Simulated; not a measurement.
By hand: formation energy of Rh2O3 (corundum, R-3c) from the elements

Consider the formation energy of Rh2O3 (corundum, R-3c) from the elements. Reaction: 2 Rh (fcc) + 3/2 O2 (gas) → Rh2O3 (corundum). The sign is products less reactants. The value is per atom of the solid.

Rh2O3 (corundum, R-3c), 10 atoms in the cell; this is a cell from a database of computed structures that this text hasn't matched to a measured one; spin state with PBE: run without spin. Conventional cell: a = 5.1750 Å, b = 5.1750 Å, c = 14.0256 Å, α = 90.00°, β = 90.00°, γ = 120.00°.

The program with PAW potentials; structures come from PBE relaxations, nuclei static, no net charge. The program runs with its default PAW set. A dispersion term (D3(BJ), or D4 for r2SCAN) was computed beside these levels and is taken off wherever the name lacks it. The d electrons get no Hubbard U.

Total energies of the cells in eV, at zero smearing width. They compare only within one column; the weights balance every element.

| cell | atoms | weight | PBE |
|---|---|---|---|
| Rh2O3 (corundum) | 10 | +1 | -29008.03070 |
| Rh (fcc) | 1 | −4 | -6402.88819 |
| O2 (gas) | 2 | −3 | -1129.93688 |

PBE: (-29008.03070) − 4 × (-6402.88819) − 3 × (-1129.93688) = -6.667 eV; dividing by 10 atoms gives -0.67 eV/atom.

What follows from the PBE value: A formula unit of Rh2O3 has 5 atoms, so it forms with -0.6667 × 5 = -3.333 eV, or -321.6 kJ/mol at 96.485 kJ/mol per eV.
